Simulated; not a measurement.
Consider CsH (rocksalt (001) film, 3 layers).

The cell holds 6 atoms: 3 Cs and 3 H. Cell: a = 4.509 Å, b = 4.509 Å, c = 35.300 Å, α = 90.0°, β = 90.0°, γ = 90.0°. It derives from CsH. Vacuum lies along c.

```xyz
6
Lattice="4.5085 0.0000 0.0000 0.0000 4.5085 0.0000 0.0000 0.0000 35.3000" Properties=species:S:1:pos:R:3
Cs    0.0000    0.0000   14.6324
H     2.2543    2.2543   14.6696
Cs    2.2543    2.2543   17.6500
H     0.0000    0.0000   17.6500
Cs    0.0000    0.0000   20.6676
H     2.2543    2.2543   20.6304
```

The structure was relaxed with LDA (ions only). The runs that relaxed it are not among those shown. Spin-orbit coupling is left out unless a run names it. PAW set soft_2, made with PBE.

Gaps computed with an electronic-structure code without a self-energy: LDA 2.13 eV and HSE06 3.20 eV.

Question: Estimate the G0W0@LDA gap with 4×4×1 mesh, 491 empty bands, screening to 45 eV, default PAW files.

About 4.38 eV: on its mesh the run moves the gap from 2.13 eV by +2.25 eV. A band edge moves to another state on the way. Among the scalar-relativistic levels given, HSE06 is nearest (−1.18 eV). Bands and cutoff are finite, so the gap is not at the basis limit. The miss can reach some tenths of an eV and take either sign; the mesh is an error of its own. In a film the band edges may be surface states, so its gap need not approach the bulk's. At these cutoffs the gaps of films stand short of the band limit, often by tenths of an eV, while the trend with thickness is less touched. The mesh in the plane is coarse for a sheet; gap and any exciton binding can still move on denser ones. The many-body steps are scalar-relativistic: spin-orbit coupling is not in them.

Measured cost of this study's runs, whether or not they are used above (CsH, 6 atoms, k-mesh 4×4×1, cutoff 420 eV), all on 4 threads of Arm Neoverse V2, shared host:

| run | level | empty bands | screening cutoff | frequencies | wall time |
| --- | --- | --- | --- | --- | --- |
| SCF and bands | LDA | – | – | – | 7.2 s |
| G0W0 | LDA | 491 | 45 eV | contour deformation | 2.6 min |
| SCF and bands | HSE06 | – | – | – | 2.2 min |

[Paths, hosts, dates, memory and timing lines, banners, echoed tables and standing remarks are left out of the program output.]

[Logs are printed without paths, hosts, clocks, repeated set-up lines and the standing remarks that a program may print on its own settings, such as how far it seeks lower states.]

[Runs of the session that timed out or met a known fault of the program may be left out.]

[Cells called generated may have been cut or substituted from an entry of the Crystallography Open Database or the Materials Project.]

[Hosts, paths, dates, database ids (printed as entryN), source tags and the programs' standing remarks are cut or masked in the printed files.]
